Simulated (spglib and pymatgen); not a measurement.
# Na₂Nb₄O₁₁: one structure

This cell was written in a non-standard basis with a shifted origin.

```cif
data_Na4Nb8O22
_chemical_formula_sum 'Na4 Nb8 O22'
_space_group_name_H-M_alt 'P 1'
_space_group_IT_number 1
_cell_length_a 12.96047
_cell_length_b 12.98265
_cell_length_c 12.98265
_cell_angle_alpha 152.138
_cell_angle_beta 28.262
_cell_angle_gamma 151.738
loop_
_space_group_symop_operation_xyz
  'x, y, z'
loop_
_atom_site_label
_atom_site_type_symbol
_atom_site_fract_x
_atom_site_fract_y
_atom_site_fract_z
_atom_site_occupancy
Na1 Na 0.95643 0.20995 0.68464 1
Na2 Na 0.45643 0.69555 0.17024 1
Na3 Na 0.29443 0.87585 0.01374 1
Na4 Na 0.79443 0.36645 0.50434 1
Nb1 Nb 0.01983 0.79095 0.44564 1
Nb2 Nb 0.88413 0.65885 0.96154 1
Nb3 Nb 0.61213 0.54355 0.36144 1
Nb4 Nb 0.11213 0.01875 0.83664 1
Nb5 Nb 0.51983 0.93455 0.58924 1
Nb6 Nb 0.24263 0.29585 0.22814 1
Nb7 Nb 0.74263 0.15205 0.08434 1
Nb8 Nb 0.38413 0.41865 0.72134 1
O1 O 0.73033 0.44915 0.42864 1
O2 O 0.63063 0.79255 0.83924 1
O3 O 0.54093 0.63635 0.23964 1
O4 O 0.88293 0.60425 0.05754 1
O5 O 0.86173 0.10675 0.07924 1
O6 O 0.38303 0.04965 0.34354 1
O7 O 0.14443 0.55505 0.08734 1
O8 O 0.36173 0.30095 0.27344 1
O9 O 0.23033 0.95155 0.93104 1
O10 O 0.64443 0.29285 0.82514 1
O11 O 0.38293 0.32265 0.77594 1
O12 O 0.69323 0.26685 0.09374 1
O13 O 0.07543 0.79665 0.55554 1
O14 O 0.13063 0.54095 0.58764 1
O15 O 0.19323 0.28645 0.11334 1
O16 O 0.57543 0.82465 0.58354 1
O17 O 0.88543 0.75875 0.89104 1
O18 O 0.90973 0.79225 0.40134 1
O19 O 0.38543 0.48915 0.62144 1
O20 O 0.40973 0.97885 0.58794 1
O21 O 0.88303 0.03665 0.33054 1
O22 O 0.04093 0.14055 0.74384 1
```

### Question
Find the space group, the conventional cell and the occupied Wyckoff positions.

### Answer
Monoclinic, point group m, Pearson symbol mS68; the primitive cell holds 34 atoms. Sites, in one of the equivalent choices of origin:

Space group Cc (No. 9); a = 11.018 Å, b = 6.251 Å, c = 12.960 Å, α = γ = 90.00°, β = 106.08°

```json
[
 {"atom": "Na", "site": "4a", "symmetry": "1", "x": "0.4091", "y": "0.7428", "z": "0.4968"},
 {"atom": "Na", "site": "4a", "symmetry": "1", "x": "0.0775", "y": "0.7453", "z": "0.4956"},
 {"atom": "Nb", "site": "4a", "symmetry": "1", "x": "0.3191", "y": "0.0718", "z": "0.2534"},
 {"atom": "Nb", "site": "4a", "symmetry": "1", "x": "0.1803", "y": "0.5719", "z": "0.2530"},
 {"atom": "Nb", "site": "4a", "symmetry": "1", "x": "0.4951", "y": "0.6201", "z": "0.2411"},
 {"atom": "Nb", "site": "4a", "symmetry": "1", "x": "0.2375", "y": "0.2376", "z": "0.4979"},
 {"atom": "O", "site": "4a", "symmetry": "1", "x": "0.2670", "y": "0.0140", "z": "0.0936"},
 {"atom": "O", "site": "4a", "symmetry": "1", "x": "0.2330", "y": "0.5098", "z": "0.4078"},
 {"atom": "O", "site": "4a", "symmetry": "1", "x": "0.3419", "y": "0.0933", "z": "0.4091"},
 {"atom": "O", "site": "4a", "symmetry": "1", "x": "0.1602", "y": "0.5971", "z": "0.0937"},
 {"atom": "O", "site": "4a", "symmetry": "1", "x": "0.4198", "y": "0.6408", "z": "0.0917"},
 {"atom": "O", "site": "4a", "symmetry": "1", "x": "0.0803", "y": "0.1348", "z": "0.4102"},
 {"atom": "O", "site": "4a", "symmetry": "1", "x": "0.3803", "y": "0.3689", "z": "0.2512"},
 {"atom": "O", "site": "4a", "symmetry": "1", "x": "0.1231", "y": "0.1258", "z": "0.7506"},
 {"atom": "O", "site": "4a", "symmetry": "1", "x": "0.3448", "y": "0.7479", "z": "0.2837"},
 {"atom": "O", "site": "4a", "symmetry": "1", "x": "0.1567", "y": "0.2512", "z": "0.2181"},
 {"atom": "O", "site": "4a", "symmetry": "1", "x": "0.4995", "y": "0.0065", "z": "0.7510"}
]
```

Coordinates from mp-1202153 of the Materials Project (computed, not measured). Worked out with spglib and pymatgen to 0.01 Å.
